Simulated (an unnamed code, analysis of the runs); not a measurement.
**A single-molecule junction: trans-(CH=CH)2 chain with thiolate ends, between Al atomic chains**

Wanted: the relaxed junction, T(E), conductance and thermopower.

Method: DFT PBE, plane waves, PAW; relaxation of a junction, electrodes held but for their tips, in the first sound run; inputs show where later runs differ, in the unnamed code.

Most raw output is cut from this account.

## (1) Set-up

The cell holds 22 atoms: 12 Al, 2 S, 4 C and 4 H. Its edges and angles: a = 9.580 Å, b = 7.000 Å, c = 36.120 Å, α = 90.0°, β = 90.0°, γ = 90.0°. Electrodes: Al atomic chain; the apex atoms were set 9.610 Å apart; the free molecule is S/C=C/C=C/S. Regions: lower lead, 6 atoms (6 Al); bridge, 10 atoms (2 S, 4 C and 4 H); upper lead, 6 atoms (6 Al). Vacuum lies along a and b. The structure is stacked along c, and the current runs across the ab planes.

## (2) Relaxation of the scattering region

The bridge and the electrodes' tips relax, while 8 atoms stay at the lead's spacing, so that the ends still repeat as a lead. A lower cutoff serves here, since only the geometry is wanted.

The input, input.yaml:

```yaml
crystal:
  lattice:
    - [9.58, 0.0, 0.0]
    - [0.0, 7.0, 0.0]
    - [0.0, 0.0, 36.1199265334]
  atoms:
    - { symbol: Al, position: [0.499999905, 0.500000482, 0.0] }
    - { symbol: Al, position: [0.499999905, 0.500000482, 0.066722173] }
    - { symbol: Al, position: [0.499999905, 0.500000482, 0.133444347] }
    - { symbol: Al, position: [0.499999905, 0.500000482, 0.20016652] }
    - { symbol: Al, position: [0.499999905, 0.500000482, 0.266888693] }
    - { symbol: Al, position: [0.499999905, 0.500000482, 0.333610867] }
    - { symbol: S, position: [0.360452434, 0.500001045, 0.381316188] }
    - { symbol: C, position: [0.485101989, 0.500000855, 0.415949429] }
    - { symbol: C, position: [0.449218589, 0.500000342, 0.451807977] }
    - { symbol: C, position: [0.55078146, 0.50000013, 0.481469911] }
    - { symbol: C, position: [0.514898107, 0.499999355, 0.517328451] }
    - { symbol: S, position: [0.639547623, 0.499998957, 0.551961689] }
    - { symbol: H, position: [0.593976682, 0.500001398, 0.407563776] }
    - { symbol: H, position: [0.339432329, 0.500000056, 0.459607446] }
    - { symbol: H, position: [0.660567671, 0.50000044, 0.473670439] }
    - { symbol: H, position: [0.406023467, 0.499998602, 0.5257141] }
    - { symbol: Al, position: [0.499999905, 0.500000482, 0.59966696] }
    - { symbol: Al, position: [0.499999905, 0.500000482, 0.666389133] }
    - { symbol: Al, position: [0.499999905, 0.500000482, 0.733111307] }
    - { symbol: Al, position: [0.499999905, 0.500000482, 0.79983348] }
    - { symbol: Al, position: [0.499999905, 0.500000482, 0.866555653] }
    - { symbol: Al, position: [0.499999905, 0.500000482, 0.933277827] }
kpoints:
  mp_grid: { grid: [1, 1, 1] }
scf:
  occupations: { method: fermi_dirac, width: 0.1 }
hamiltonian:
  xc: pbe
relax:
  constraints: [{ sites: [0, 1, 2, 3, 18, 19, 20, 21] }]
  f_tol: 0.07
  max_steps: 30
basis:
  ecutwfc: "340 eV"
```

Run with:

```console
> dft run input.yaml --threads 8 --pin off --max-ram 16384MiB --backend cpu --events-out ev --progress --plain --runs-dir out
```

It took 16 s on 8 threads of Arm Neoverse V2, shared host; peak memory 1.1 GiB; 1.7 min of CPU time.

The steps of the relaxation:

```
step  energy less that of the first step (eV)  largest force component (eV/Å)
   1                                   0.0000                          0.9525
   2                                  -0.2792                          0.6017
   3                                  -0.5802                          0.6549
   4                                  -0.8677                          0.5890
   5                                  -1.0932                          0.3572
   6                                  -1.2051                          0.1421
   7                                  -1.2647                          0.1662
   8                                  -1.2828                          0.1048
   9                                  -1.1865                          1.4070
  10                                  -1.2861                          0.0203
```

Relaxation step 9 was tried and not accepted.

The run keeps the 4 symmetry operations that it works with, so distortions that break them were not tested.

The atoms that moved most (Å):

```csv
atom,dx,dy,dz,length
Al18,1.272,0.000,0.160,1.282
Al5,-1.272,0.000,-0.160,1.282
Al17,-0.059,0.000,0.304,0.310
Al6,0.059,0.000,-0.304,0.310
S7,0.197,0.000,-0.128,0.235
S12,-0.197,0.000,0.128,0.235
H16,-0.151,0.000,-0.055,0.161
H13,0.151,0.000,0.055,0.161
```

This step gave:

| Property | Result |
| --- | --- |
| energy at zero smearing | -9299.0395 eV |

The largest force component on a free atom ends at 0.020 eV/Å, under the limit of 0.07. The apex atoms end 10.22 Å apart, and their nearest bridge atoms lie at 2.25 Å (Al–S) and 2.25 Å (Al–S).

## (3) Transmission between the leads, functional PBE

This step: DFT PBE, plane waves, PAW; transmission of a junction between electrodes (unnamed code).

The cell is now read as a scatterer between two semi-infinite leads, named by two sites one period apart. The scattering states in its self-consistent potential are matched to the leads' states at each energy. One point across is taken, as for a wire in vacuum.

The input, input.yaml:

```yaml
crystal:
  lattice:
    - [9.58, 0.0, 0.0]
    - [0.0, 7.0, 0.0]
    - [0.0, 0.0, 36.1199265334]
  atoms:
    - { symbol: Al, position: [0.5, 0.5, 1.22e-08] }
    - { symbol: Al, position: [0.5, 0.5, 0.0667221857] }
    - { symbol: Al, position: [0.5, 0.5, 0.1334443592] }
    - { symbol: Al, position: [0.5, 0.5, 0.2001665322] }
    - { symbol: Al, position: [0.3671936137, 0.5, 0.2624505734] }
    - { symbol: Al, position: [0.5061568928, 0.5, 0.3251913531] }
    - { symbol: S, position: [0.3810046444, 0.5, 0.3777791503] }
    - { symbol: C, position: [0.4978601328, 0.5, 0.4152272595] }
    - { symbol: C, position: [0.4535776238, 0.5, 0.4509884811] }
    - { symbol: C, position: [0.5464223762, 0.5, 0.4822893703] }
    - { symbol: C, position: [0.5021398672, 0.5, 0.518050592] }
    - { symbol: S, position: [0.6189953556, 0.5, 0.5554987011] }
    - { symbol: H, position: [0.6097560406, 0.5, 0.4090926357] }
    - { symbol: H, position: [0.3412280506, 0.5, 0.4566689169] }
    - { symbol: H, position: [0.6587719494, 0.5, 0.4766089345] }
    - { symbol: H, position: [0.3902439594, 0.5, 0.5241852158] }
    - { symbol: Al, position: [0.4938431072, 0.5, 0.6080864984] }
    - { symbol: Al, position: [0.6328063863, 0.5, 0.670827278] }
    - { symbol: Al, position: [0.5, 0.5, 0.7331113192] }
    - { symbol: Al, position: [0.5, 0.5, 0.7998334922] }
    - { symbol: Al, position: [0.5, 0.5, 0.8665556657] }
    - { symbol: Al, position: [0.5, 0.5, 0.9332778392] }
kpoints:
  mp_grid: { grid: [1, 1, 3] }
scf:
  occupations: { method: fermi_dirac, width: 0.05 }
hamiltonian:
  xc: pbe
output:
  transmission:
    leads: [[21, 0]]
    e_range: [-2.0, 2.0]
    de: 0.035
    kmesh: [1, 1]
    reduced_basis: true
  dos: { projected: true, e_range: [-5, 4] }
  write_potential: true
  write_density: true
  volumetric_format: npy
  elf: true
```

It took 19 s on 8 threads; peak memory 2.4 GiB; 2 min of CPU time.

This step gave:

| Property | Result |
| --- | --- |
| energy at zero smearing | -9299.3491 eV |
| transmission at the energy nearest the Fermi level, one spin | 0.03502 |
| channels at the energy nearest the Fermi level, one spin | 2 |
| step of the lead's Hamiltonian | 89.5 meV |
| conductance of the lead as this run defines it | 2.000 G₀ |
| conductance of the junction | 0.03373 G₀ |

Table of transmission, one spin by energy, zero at the Fermi level:

energy (eV), transmission, one spin and a bar:
```
   -2.000      0.009 #
   -1.895      0.014 #
   -1.790      0.021 ##
   -1.685      0.025 ###
   -1.615      0.021 ##
   -1.510      0.008 #
   -1.405      0.001 
   -1.300      0.000 
   -1.195      0.000 
   -1.090      0.000 
   -0.985      0.000 
   -0.915      0.000 
   -0.810      0.000 
   -0.705      0.000 
   -0.600      0.000 
   -0.495      0.000 
   -0.390      0.000 
   -0.285      0.001 
   -0.215      0.004 
   -0.110      0.027 ###
   -0.005      0.035 ###
    0.100      0.030 ###
    0.205      0.029 ###
    0.310      0.034 ###
    0.415      0.042 ####
    0.485      0.049 #####
    0.590      0.059 ######
    0.695      0.065 ######
    0.800      0.066 #######
    0.905      0.064 ######
    1.010      0.062 ######
    1.115      0.061 ######
    1.185      0.062 ######
    1.290      0.066 #######
    1.395      0.073 #######
    1.500      0.086 #########
    1.605      0.109 ###########
    1.710      0.148 ###############
    1.815      0.219 ######################
    1.885      0.301 ##############################
```

Open channels of the lead, one spin against energy, zero at the Fermi level:

| energy (eV) | open channels of the lead, one spin |
| --- | --- |
| -2.00 | 1 |
| -1.90 | 1 |
| -1.79 | 1 |
| -1.69 | 1 |
| -1.58 | 1 |
| -1.48 | 1 |
| -1.37 | 1 |
| -1.23 | 0 |
| -1.12 | 0 |
| -1.02 | 0 |
| -0.92 | 0 |
| -0.81 | 0 |
| -0.70 | 0 |
| -0.60 | 0 |
| -0.49 | 0 |
| -0.39 | 1 |
| -0.28 | 2 |
| -0.18 | 2 |
| -0.07 | 2 |
| -0.01 | 2 |
| 0.07 | 2 |
| 0.17 | 2 |
| 0.28 | 2 |
| 0.38 | 2 |
| 0.48 | 2 |
| 0.59 | 2 |
| 0.69 | 2 |
| 0.80 | 2 |
| 0.91 | 3 |
| 1.01 | 3 |
| 1.11 | 3 |
| 1.22 | 3 |
| 1.36 | 3 |
| 1.47 | 3 |
| 1.57 | 3 |
| 1.68 | 3 |
| 1.78 | 3 |
| 1.89 | 3 |
| 1.99 | 3 |

Projected DOS an atom over height of the atomic layer and energy from the Fermi level.  broadened by a Gaussian of 0.15 eV, since few k-points sample the long cell.

Ten even steps from '_' (0.01 states/eV) to '@' (2.30 states/eV), each cell a mean:
```
====----==--____________--==----====
==--==::++==____________==++::==--==
--::++..++==____________==++..++::--
::++::--++==____________==++--::++::
++--==##==--____________--==##==--++
####@@%%--::____________::--%%@@####
##++==::....____________....::==++##
......--**==::________::==**--......
______..--::--..____..--::--..______
____________________________________
........::::..________..::::........
____....::::..________..::::....____
..______....==________==....______..
....____....**__....__**....____....
____________________________________
..........__..________..__..........
____________--________--____________
..........::@@::____::@@::..........
........__..**..____..**..__........
..............________..............
..........__::..::::..::__..........
............::..----..::............
```
Columns: height of the atomic layer (Å) from 4.4e-7 to 33.7 (not evenly spaced); rows upwards: energy from the Fermi level (eV) from -4.97 to 1.47.

Electrostatic potential energy in the ca plane at fractional y = 0.500, with atoms of Al and S and C and H within 0.2 Å of it. With pseudopotentials it is smooth inside the atoms' cores, unlike the true potential.

Values in eV, 13 rows by 16 columns, each cell a mean:
```
  1   1   1   1   1   2   2   2   2   1   1   1   1   1   1   1
  1   1   1   1   1   2   2   2   2   2   1   1   1   1   1   2
  1   1   1   1   1   1   2   1   1   1   0  -1   0   1   1   1
  1   0   0   0  -5   1  -4  -9   0   1  -5 -14  -3   1   1   1
  0 -11  -6  -2 -24  -2 -23 -35  -5  -2 -12 -13  -9  -3  -1  -2
 -1 -15 -17  -7 -38 -22 -26 -30 -14 -15 -10 -17  -9 -17 -10 -13
 -9 -24 -35 -34 -26 -33 -22  -5 -15 -15  -4  -3  -8 -13 -14 -15
-35 -25 -13 -32  -4 -13 -15  -1 -11 -13  -1   1  -3 -15  -7 -10
-31 -18  -1 -23  -2  -3  -5   0  -1  -1   1   2   0  -1   0  -1
 -3   0   1  -1   0   1   0   1   1   1   1   2   1   1   1   1
  2   2   2   1   1   1   1   1   1   1   1   1   1   1   1   1
  2   2   2   1   1   1   1   1   1   1   1   1   1   1   1   1
  2   2   1   1   1   1   1   1   1   1   1   1   1   1   1   1
```
Columns run along c (16.0 Å, from fractional 0.36 to 0.80 of the cell; values clipped at the 3rd and 97th percentile), rows up along a (9.6 Å). Atoms in or near the plane, at fractional coordinates: S at (0.38, 0.38), C at (0.42, 0.50), C at (0.45, 0.45), C at (0.48, 0.55), C at (0.52, 0.50), S at (0.56, 0.62), H at (0.41, 0.61), H at (0.46, 0.34), H at (0.48, 0.66), H at (0.52, 0.39), Al at (0.61, 0.49), Al at (0.67, 0.63), Al at (0.73, 0.50), Al at (0.80, 0.50).

ELF in the ca plane at fractional y = 0.500, with atoms of Al and S and C and H within 0.2 Å of it. It is the smooth field of the valence electrons, not physical close to the nuclei.

Ten even steps from '0' (0.00 × 1e-1) to '9' (9.97 × 1e-1), each cell a mean:
```
00000000000000000000000000000000000000000000
00000000000000000000000000000000000000000000
00000000000000000000000000000000001110000001
00000000001355531000000000001000012332100002
00000000003678762000000000045300025665310004
11111000025899984000023100289840037888620005
33343210137999985100378500399971038999741015
55666421158999996101699820399992037888752026
67787631259999996101899940289983036522674237
66788742269999986201799940158765357613886338
32489852368963335311588753364148658867886117
16269863468834416643562276588468316656773243
12289974589951148876783586168556457422452333
32699951389983268854786565355214899610256679
45789814269974258720474237997204999820168999
34678725369862136755773028999303999810169999
12467876799861015789983028999401799500169999
01257899999851003689983005999300265100058999
00136899999840001467762001686100010000037888
00125789998730000135541000122000000000024676
00013578887620000012210000000000000000001232
00002356765310000000000000000000000000000000
00000123432100000000000000000000000000000000
00000000100000000000000000000000000000000000
```
Columns run along c (16.0 Å, from fractional 0.19 to 0.63 of the cell), rows up along a (9.6 Å). Atoms in or near the plane, at fractional coordinates: Al at (0.20, 0.50), Al at (0.26, 0.37), Al at (0.33, 0.51), S at (0.38, 0.38), C at (0.42, 0.50), C at (0.45, 0.45), C at (0.48, 0.55), C at (0.52, 0.50), S at (0.56, 0.62), H at (0.41, 0.61), H at (0.46, 0.34), H at (0.48, 0.66), H at (0.52, 0.39), Al at (0.61, 0.49).

Valence density in the ca plane at fractional y = 0.500, with atoms of Al and S and C and H within 0.2 Å of it. It is the smooth field of the valence electrons, not physical close to the nuclei.

Ten even steps from '0' (0.0 e/Å³) to '9' (2.1 e/Å³), each cell a mean:
```
00000000000000000000000000000000000000000000
00000000000000000000000000000000000000000000
00000000000000000000000000000000000000000000
00000000000000000000000000000000000000000000
00000000000000000000000000000000000000000000
00000000000000000000000000000000000000000000
00000000000000000000000000000000000122100000
00000000000000000000000000014410002455310000
00000000000000000000024100026731013423421000
00000000000000000000148410026863224533531000
00000000000100000000158631247898666544421001
00011000000100001111258876679889986322210000
00011100001100012333467999886335795200000000
00011100011110013554654457873112485100000000
00011100011100012521441114862000274100000000
00000000001000001444420002661000011000000000
00000000000000000234310000220000000000000000
00000000000000000011100000000000000000000000
00000000000000000000000000000000000000000000
00000000000000000000000000000000000000000000
00000000000000000000000000000000000000000000
00000000000000000000000000000000000000000000
00000000000000000000000000000000000000000000
00000000000000000000000000000000000000000000
```
Columns run along c (16.0 Å, from fractional 0.19 to 0.63 of the cell), rows up along a (9.6 Å). Atoms in or near the plane, at fractional coordinates: Al at (0.20, 0.50), Al at (0.26, 0.37), Al at (0.33, 0.51), S at (0.38, 0.38), C at (0.42, 0.50), C at (0.45, 0.45), C at (0.48, 0.55), C at (0.52, 0.50), S at (0.56, 0.62), H at (0.41, 0.61), H at (0.46, 0.34), H at (0.48, 0.66), H at (0.52, 0.39), Al at (0.61, 0.49).

By hand: the program gives 3.8966 × 10^12 S/m² over the cell's cross-section of 67.06 Å² = 6.706 × 10^-19 m², so one cell conducts 2.613 × 10^-6 S. Divided by G0 = 2e²/h = 7.748 × 10^-5 S this is 0.0337 G0, a resistance of 383 kΩ.

The conductance is 0.0337 G₀, with 2 channels a spin open in the lead. The value hangs on where a semilocal functional puts the molecule's levels, which is known only roughly. The lead's Hamiltonian steps by 89.5 meV, which the program calls too much for a lead. The largest term of the program's error estimate is 27 %.

## (4) Conductance and thermopower from T(E)

This step: Landauer integrals over the computed T(E), interpolated linearly between its energies (analysis of the runs above).

Conductance and thermopower are moments of T(E) over the thermal window; sliding the window along E stands for a gate that leaves T(E) rigid.

This step gave:

```
conductance at 300 K, interpolated from T(E) : 0.03362 G₀
thermopower at 300 K                         : 1.052 μV/K
Lorenz number over L0                        : 0.8959
```

T(E) held rigid; rough near sharp steps of T(E). Conductance at 300 K against shift of the leads' level:

```
shift of the leads' level (eV)  conductance at 300 K (G₀)
                         -1.65                     0.0224
                         -1.55                     0.0127
                         -1.50                    0.00747
                         -1.40                    0.00158
                         -1.35                     5.4e-4
                         -0.25                    0.00329
                         -0.15                     0.0172
                         -0.10                     0.0266
                          0.00                     0.0336
                          0.05                     0.0321
                          0.15                     0.0294
                          0.20                     0.0296
                          0.30                     0.0334
                          0.40                     0.0410
                          0.45                     0.0457
                          0.55                     0.0554
                          0.60                     0.0595
                          0.70                     0.0647
                          0.80                     0.0659
                          0.85                     0.0653
                          0.95                     0.0633
                          1.00                     0.0624
                          1.10                     0.0615
                          1.15                     0.0618
                          1.25                     0.0643
                          1.35                     0.0699
                          1.40                     0.0743
                          1.50                     0.0875
                          1.55                     0.0970
                          1.65                      0.125
```

T(E) held rigid; rough near sharp steps of T(E). Table of thermopower at 300 K by shift of the leads' level:

shift of the leads' level (eV), thermopower at 300 K (μV/K) and a bar from the least value:
```
    -1.65         18 ###############
    -1.55         63 ###################
    -1.50         88 #####################
    -1.40        147 ##########################
    -1.35        195 ##############################
    -0.25       -164 
    -0.15        -78 #######
    -0.10        -43 ##########
     0.00          1 ##############
     0.05          7 ##############
     0.15          2 ##############
     0.20         -4 #############
     0.30        -13 #############
     0.40        -16 ############
     0.45        -15 ############
     0.55        -12 #############
     0.60         -9 #############
     0.70         -4 #############
     0.80          0 ##############
     0.85          2 ##############
     0.95          2 ##############
     1.00          2 ##############
     1.10          0 ##############
     1.15         -1 ##############
     1.25         -4 #############
     1.35         -8 #############
     1.40        -10 #############
     1.50        -14 #############
     1.55        -16 ############
     1.65        -22 ############
```

The two levels move by half the bias each and T(E) is held rigid. The current from the zero-bias T(E) by bias:

```csv
bias (V),current from the zero-bias T(E) (μA)
0.000,0
0.100,0.257
0.200,0.494
0.300,0.695
0.400,0.858
0.500,0.997
0.600,1.13
0.700,1.27
0.800,1.42
0.900,1.59
1.000,1.77
1.100,1.98
1.200,2.20
1.300,2.44
1.400,2.68
1.500,2.94
1.600,3.19
1.700,3.45
1.800,3.70
1.900,3.95
2.000,4.19
```

By hand, Mott's formula: S = −(π²k²T/3e) d ln T/dE, and π²k²T/3e = 7.33 μV/K × eV at 300 K. The computed T is 0.0332 at -0.075 eV and 0.0313 at +0.065 eV, so d ln T/dE ≈ -0.408 per eV and S ≈ 2.99 μV/K, against 1.05 from the integrals.

The thermopower is 1.05 μV/K. The Lorenz ratio is 0.90, where the Wiedemann-Franz law gives 1. These values rest on a semilocal level alignment and on the mesh across the current. Moving the level by up to 0.1 eV either way gives -43 to 7.4 μV/K.

[end of part 1 of 2]

[Logs are printed without paths, hosts, clocks, repeated set-up lines and the standing remarks that a program may print on its own settings, such as how far it seeks lower states.]

[Hosts, paths, dates, database ids (printed as entryN), source tags and the programs' standing remarks are cut or masked in the printed files.]
